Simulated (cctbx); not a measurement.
**A disordered crystal of nominal Nb3VRh8**

Cell a = 4.9180 Å, b = 4.9180 Å, c = 7.9280 Å, α = 90.00°, β = 90.00°, γ = 120.00°; space group P3m1 (no. 156); nominal formula Nb3VRh8.

Simulated single-crystal data (cctbx): Mo Kα, λ = 0.71073 Å, to d = 0.75 Å, 80 % of the full sphere, strongest reflection 5000 counts, noise from counting, a 6 % proportional error and a noise floor of 2 counts (s.d.); no absorption.

With every site full:

```text
Rint 0.051, 375 unique reflections to 0.75 A
cycle     R1     wR2    GooF  max shift (A)
   1  0.0722  0.1765   3.002   0.00993
   2  0.0269  0.0670   1.139   0.00015
final R1 0.0269 wR2 0.0670 GooF 1.139  parameters 30  data/parameter 12.5
atom        x        y        z      Ueq    occ   su(xyz)  su(Uiso or U11)
Rh1    0.67402  0.83701  0.24943   0.0125  1.000  0.00028  0.0006
Rh2    0.01080  0.50540  0.74099   0.0125  1.000  0.00027  0.0006
Rh3    0.33333  0.66667  0.99902   0.0155  1.000  0.00039  0.0005
Rh4    0.33333  0.66667  0.49548   0.0164  1.000  0.00039  0.0005
Nb1    0.00000  0.00000  0.93365   0.0221  1.000  0.00039  0.0008
Nb2    0.66667  0.33333  0.06480   0.0150  1.000  0.00035  0.0007
Nb3    0.66667  0.33333  0.44283   0.0154  1.000  0.00040  0.0007
V2     0.00000  0.00000  0.56704   0.0031  1.000  0.00061  0.0009
difference map: max 1.99 min -1.50 rms 0.34
Q1    0.3333  0.6667  0.6698    1    2.00  1.38 A from Rh4
Q2    0.0000  0.0000  0.5425    1    1.69  0.19 A from V2
Q3    0.1594  0.3187  0.6348    3    1.39  1.46 A from V2
Q4    0.3333  0.6667  0.3292    1    1.26  1.32 A from Rh4
Q5    0.3333  0.6667  0.8294    1    1.20  1.34 A from Rh3
Q6    0.2069  0.4138  0.3586    3    1.15  0.94 A from Rh1
```

With the occupancies of the suspect sites free, each still typed as its main element:

```text
Rint 0.051, 375 unique reflections to 0.75 A
cycle     R1     wR2    GooF  max shift (A)
   1  0.0520  0.1349   2.302   0.00040
  15  0.0247  0.0597   1.018   0.00004
final R1 0.0247 wR2 0.0596 GooF 1.017  parameters 32  data/parameter 11.7
atom        x        y        z      Ueq    occ   su(xyz)  su(Uiso or U11)
Rh1    0.67414  0.83707  0.24951   0.0130  1.000  0.00025  0.0005
Rh2    0.01083  0.50541  0.74099   0.0124  1.000  0.00024  0.0006
Rh3    0.33333  0.66667  0.99921   0.0159  1.000  0.00034  0.0005
Rh4    0.33333  0.66667  0.49529   0.0164  1.000  0.00034  0.0004
Nb1    0.00000  0.00000  0.93357   0.0177  0.920  0.00033  0.0009
Nb2    0.66667  0.33333  0.06466   0.0153  1.000  0.00031  0.0006
Nb3    0.66667  0.33333  0.44299   0.0163  1.000  0.00035  0.0007
V2     0.00000  0.00000  0.56695   0.0071  1.095  0.00055  0.0011
su of occupancy Nb1: 0.014
su of occupancy V2: 0.019
difference map: max 1.90 min -1.19 rms 0.29
Q1    0.3333  0.6667  0.6725    1    1.91  1.40 A from Rh4
Q2    0.1604  0.3208  0.6324    3    1.24  1.46 A from V2
Q3    0.3333  0.6667  0.8343    1    1.07  1.31 A from Rh3
Q4    0.0270  0.5135  0.3570    3    1.05  1.63 A from Rh1
Q5    0.9838  0.4919  0.8468    3    1.04  0.85 A from Rh2
Q6    0.2067  0.4134  0.3547    3    1.04  0.91 A from Rh1
```

**Question.** What is the disorder?

X-rays count electrons. Nb1 refines to 0.920(0.014), or 37.7 electrons; the site truly holds 0.8 Nb and 0.2 V, 37.4 electrons, which is 0.912 of Nb; V2 refines to 1.095(0.019), or 25.2 electrons; the site truly holds 0.8 V and 0.2 Nb, 26.6 electrons, which is 1.157 of V. A value under 1 can't tell vacancies from a lighter guest, and one over 1 needs a heavier guest; chemistry or a second radiation must settle which. Occupancy correlates with U and the scale, and the two elements' form factors differ in shape, so the match is approximate.

Freeing them takes R1 from 0.0269 to 0.0247 and GooF from 1.14 to 1.02.

This is a model crystal, built by substitution and not relaxed, with assumed displacement parameters.

Run times and hardware (cctbx, Nb3VRh8), all on 1 thread of Arm Neoverse N1, shared host:

| run | wall time |
| --- | --- |
| refinement (altered settings) | 0.55 s |
| refinement | 1.1 s |

[Middle refinement cycles are left out of these outputs.]

[Logs are printed without paths, hosts, clocks, repeated set-up lines and the standing remarks that a program may print on its own settings, such as how far it seeks lower states.]
